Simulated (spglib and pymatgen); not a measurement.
Simulated powder pattern, Cu Kα, λ = 1.54184 Å (kinematic, ideal powder, no thermal factors, no anomalous dispersion; the 14 strongest lines at most, above 1 %, up to 2θ = 90°):

```csv
2θ (°),I/Imax (%)
10.87,90
19.59,50
21.84,21
27.10,48
28.33,100
31.76,47
32.83,46
33.25,24
37.01,23
38.88,60
39.78,26
43.74,34
50.16,35
51.62,31
```

Task: Which structure gives this pattern?
(A) CsErZnSe3, Cmcm (No. 63), a = 4.1604 Å, b = 16.2907 Å, c = 10.9473 Å, α = β = γ = 90.00°
(B) CsDyZnSe3, Cmcm (No. 63), a = 4.2152 Å, b = 16.0896 Å, c = 10.9934 Å, α = β = γ = 90.00°
(C) CsTmZnSe3, Cmcm (No. 63), a = 4.1393 Å, b = 16.2743 Å, c = 10.9120 Å, α = β = γ = 90.00°
(D) CsTmZnTe3, Cmcm (No. 63), a = 4.3873 Å, b = 17.1230 Å, c = 11.6097 Å, α = β = γ = 90.00°

Result: C, CsTmZnSe3, Cmcm (No. 63), a = 4.1393 Å, b = 16.2743 Å, c = 10.9120 Å, α = β = γ = 90.00°

Other candidates: CsErZnSe3, DFT-relaxed, Materials Project mp-7155; CsTmZnTe3, DFT-relaxed, Materials Project mp-1103187; CsDyZnSe3, DFT-relaxed, Materials Project mp-1102146.

Coordinates from mp-505713 of the Materials Project (computed, not measured). By spglib and pymatgen, symprec 0.01 Å.
